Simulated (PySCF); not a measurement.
Gas-phase reaction: Sb + 3 CH3 ⇌ Sb(CH3)3

Computed with PySCF and rigid-rotor harmonic-oscillator thermochemistry at 1 bar. † marks an energy on the PBE0/def2-TZVP geometry and frequencies; other levels use their own. Open shells (unrestricted): Sb (multiplicity 4), CH3 (multiplicity 2); the rest are closed-shell singlets. B3LYP is the form with VWN-RPA correlation. Sb: scalar-relativistic def2 core potential, no spin-orbit coupling. The harmonic model lacks anharmonicity and excited electronic states, which grow with temperature; levels with a mode under 35 cm⁻¹ are left out. Soft modes under 120 cm⁻¹ make the harmonic entropy rough for Sb(CH3)3.

ΔH° and ΔS° at 298 K: B3LYP/def2-TZVP† -630 kJ, -406 J/K; BLYP/def2-TZVP† -631 kJ, -406 J/K; M06-2X/def2-TZVP† -623 kJ, -406 J/K; PBE/def2-TZVP† -688 kJ, -406 J/K; PBE0/def2-TZVP -658 kJ, -406 J/K.

**Question.** With the heat capacities included, give log10 K (1 bar) at 500, 800, 1000, 1400, 1600 K from B3LYP/def2-TZVP†, BLYP/def2-TZVP†, M06-2X/def2-TZVP†, PBE/def2-TZVP†, PBE0/def2-TZVP.

**Answer.** 
```tsv
T (K)	B3LYP/def2-TZVP†	BLYP/def2-TZVP†	M06-2X/def2-TZVP†	PBE/def2-TZVP†	PBE0/def2-TZVP
500	44.5	44.6	43.8	50.6	47.4
800	19.9	19.9	19.4	23.6	21.6
1000	11.7	11.7	11.3	14.7	13.1
1400	2.5	2.5	2.2	4.6	3.5
1600	-0.4	-0.3	-0.6	1.5	0.5
```
